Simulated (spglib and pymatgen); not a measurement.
The cell below is in an arbitrary setting: basis, origin, orientation and order of atoms are not standard.

```yaml
crystal:
  lattice:
    - [-2.80097, -1.61714, -4.12501]
    - [-2.80097, -4.85141, 0.00000]
    - [0.00000, 6.46855, 4.12501]
  atoms:
    - { symbol: B, position: [0.24701, 0.95229, 0.66565] }
    - { symbol: B, position: [0.91768, 0.94168, 0.66035] }
    - { symbol: B, position: [0.70613, 0.82320, 0.85971] }
    - { symbol: B, position: [0.18892, 0.82320, 0.34250] }
    - { symbol: B, position: [0.91768, 0.61165, 0.66035] }
    - { symbol: B, position: [0.45856, 0.07077, 0.46629] }
    - { symbol: B, position: [0.70613, 0.34041, 0.85971] }
    - { symbol: B, position: [0.58765, 0.61165, 0.33032] }
    - { symbol: B, position: [0.45856, 0.55356, 0.46629] }
    - { symbol: B, position: [0.97577, 0.07077, 0.98350] }
    - { symbol: B, position: [0.24701, 0.28232, 0.66565] }
    - { symbol: B, position: [0.57704, 0.28232, 0.99568] }
    - { symbol: Be, position: [0.58235, 0.94698, 0.16300] }
    - { symbol: C, position: [0.31270, 0.21663, 0.29782] }
    - { symbol: C, position: [0.85199, 0.67734, 0.02818] }
```

Question: What is the symmetry of this crystal? Give space group, standard cell and sites.

Answer: Trigonal, point group -3m, Pearson symbol hR15; the primitive cell holds 15 atoms. Sites, in one of the equivalent choices of origin:

Space group R-3m, hexagonal axes (No. 166); a = b = 5.6019 Å, c = 12.3750 Å, α = β = 90.00°, γ = 120.00°

```
atom  site  symmetry       x       y       z
----  ----  --------  ------  ------  ------
Be      3b       -3m  0.0000  0.0000  0.5000
B      18h        .m  0.1724  0.3448  0.0243
B      18h        .m  0.2200  0.1100  0.1127
C       6c        3m  0.0000  0.0000  0.3652
```

Coordinates from mp-1104026 of the Materials Project (computed, not measured). Worked out with spglib and pymatgen to 0.01 Å.
